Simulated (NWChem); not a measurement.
Two isomers of C2H3ClF2Si, each optimised at PBE0/def2-SVP with NWChem. Flexible species stand in one conformer each, which need not be the lowest. 

A: C=C(Cl)[SiH](F)F
B: FC(F)=C[SiH2]Cl

Problem. Which is lower in energy, by how much, and how do their other properties compare?

Solution. A is lower by 42.7 kcal/mol in electronic energy; with zero-point energies, B − A = 41.7 kcal/mol.
|  | A | B |
|---|---|---|
| highest occupied level (eV) | -7.98 | -8.07 |
| orbital gap (eV) | 6.83 | 7.41 |
| dipole (D) | 1.68 | 1.48 |
| highest harmonic frequency (cm⁻¹) | 3275 | 3228 |
| zero-point energy (kcal/mol) | 30.5 | 29.5 |
